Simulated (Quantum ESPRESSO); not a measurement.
Quantum ESPRESSO is run on BaF₂ (Fm-3m, 3 atoms in the cell), and the run fails. The aim is a self-consistent single point with DFT, PBE, plane waves, PseudoDojo standard norm-conserving (PBE) pseudopotentials.

Cell that was meant: a = 4.4811 Å, b = 4.4811 Å, c = 4.4811 Å, α = 60.00°, β = 60.00°, γ = 60.00°.

Part of the input:

```fortran
  ecutwfc = 85
  occupations = 'fixed'
  nbnd = 14
  tot_charge = 1
/
&ELECTRONS
  conv_thr = 1.0d-10
```

The program printed (abridged):

```
     Self-consistent Calculation

     iteration #  1     ecut=    85.00 Ry     beta= 0.70

     Threshold (ethr) on eigenvalues was too large:
     Diagonalizing with lowered threshold

     WARNING: integrated charge=    22.30000000, expected=    23.00000000

 %%%%%%%%%%%%%%%%%%%%%%%%%%%%%%%%%%%%%%%%%%%%%%%%%%%%%%%%%%%%%%%%%%%%%%%%%%%%%%
     Error in routine electrons (1):
     charge is wrong: smearing is needed
 %%%%%%%%%%%%%%%%%%%%%%%%%%%%%%%%%%%%%%%%%%%%%%%%%%%%%%%%%%%%%%%%%%%%%%%%%%%%%%

     stopping ...
```

### Question
From the messages shown, name the fault and mend the input.

### Answer
The fault is an unintended net charge; here the program stops on it instead of giving results. To fix it, remove the charge. The program stopped with an error at about iteration 1.

The sound input it was made from differs as follows (other fixes are possible):
```diff
-  tot_charge = 1
```

With that input, the run converged in 12 iterations: free energy E − TS -2110.7295 eV; top of the valence band (on the code's own zero) 2.60 eV; gap on the k-point mesh 6.55 eV; pressure -2.25 GPa (DFT, PBE, plane waves, PseudoDojo standard norm-conserving (PBE) pseudopotentials).

On the sound input: the starting cell comes from a database of computed structures (which also holds hypothetical and non-ambient phases and stackings), without a prior relaxation at this level. Its lattice was rescaled by a random factor within 2.5 % of one.
